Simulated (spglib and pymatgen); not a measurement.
**Nb₄Fe₂N: a form to analyse**

Space group Fd-3m, origin choice 1 (No. 227); a = 11.720 Å, b = 11.720 Å, c = 11.720 Å, α = 90.00°, β = 90.00°, γ = 90.00°

```tsv
atom	site	symmetry	x	y	z
Nb	16c	.-3m	0.1250	0.1250	0.1250
Nb	48f	2.mm	0.0000	0.0000	0.3148
Fe	32e	.3m	0.3309	0.3309	0.3309
N	16d	.-3m	0.6250	0.6250	0.6250
```

Q: List the strongest reflections for Co Kα radiation (λ = 1.79026 Å).

A: Simulated powder pattern, Co Kα, λ = 1.79026 Å (kinematic, ideal powder, no thermal factors, no anomalous dispersion; the 30 strongest lines at most, above 1 %, up to 2θ = 90°):

```tsv
2θ (°)	d (Å)	I/Imax (%)	hkl
30.68	3.383	2.2	(222)
38.89	2.689	26	(331)
43.95	2.392	42	(422)
46.76	2.256	100	(511)+(333)
51.20	2.072	27	(440)
53.72	1.981	2.9	(531)
54.55	1.953	6.1	(442)
57.77	1.853	1.4	(620)
60.88	1.767	9.1	(622)
63.90	1.692	3.6	(444)
66.11	1.641	4.3	(551)+(711)
71.84	1.526	2.8	(553)+(731)
75.33	1.465	1.7	(800)
77.39	1.432	8.6	(733)
80.79	1.381	39	(660)+(822)
82.82	1.353	11	(555)+(751)
83.49	1.344	3.2	(662)
86.18	1.310	1.8	(840)
88.19	1.286	4.2	(753)+(911)
88.85	1.279	2.3	(842)
```

Coordinates from mp-1194188 of the Materials Project (computed, not measured). Worked out with spglib and pymatgen to 0.01 Å.
